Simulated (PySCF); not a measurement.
Gas-phase reaction: 2 NH₃ + 3 AlCl₂ = 2 AlCl₃.NH₃ + Al

Method: PySCF energies plus ideal-gas RRHO corrections (1 bar). † marks an energy on the PBE0/def2-TZVP geometry and frequencies; other levels use their own. 6-31G* has spherical d functions here. Open shells (unrestricted): AlCl₂ (multiplicity 2), Al (multiplicity 2, electronic degeneracy 6); the rest are closed-shell singlets. Spin-orbit splitting is ignored; it lowers the true energy and changes the entropy of Al. B3LYP is the form with VWN-RPA correlation. Adducts (AlCl₃.NH₃) have no counterpoise correction, and HF, PBE, BLYP, B3LYP and PBE0 lack dispersion. The harmonic model lacks anharmonicity and excited electronic states, which grow with temperature; levels with a mode under 35 cm⁻¹ are left out. Soft modes under 120 cm⁻¹ make the harmonic entropy rough for AlCl₃.NH₃.

ΔH° and ΔS° at 298 K: B3LYP/6-31G* -468 kJ, -339 J/K; HF/def2-TZVP† -399 kJ, -345 J/K; M06-2X/def2-TZVP† -456 kJ, -345 J/K; LDA/def2-TZVP† -490 kJ, -345 J/K; ωB97X-V/def2-TZVP† -493 kJ, -345 J/K.

With the heat capacities included, give log10 K (1 bar) at 500, 800, 1600, 1800, 2000 K from B3LYP/6-31G*, HF/def2-TZVP†, M06-2X/def2-TZVP†, LDA/def2-TZVP†, ωB97X-V/def2-TZVP†.


| T (K) | B3LYP/6-31G* | HF/def2-TZVP† | M06-2X/def2-TZVP† | LDA/def2-TZVP† | ωB97X-V/def2-TZVP† |
|---|---|---|---|---|---|
| 500 | 31.4 | 23.8 | 29.7 | 33.3 | 33.6 |
| 800 | 13.4 | 8.5 | 12.2 | 14.5 | 14.7 |
| 1600 | -1.0 | -3.6 | -1.7 | -0.6 | -0.5 |
| 1800 | -2.5 | -4.8 | -3.2 | -2.2 | -2.1 |
| 2000 | -3.6 | -5.8 | -4.3 | -3.4 | -3.3 |
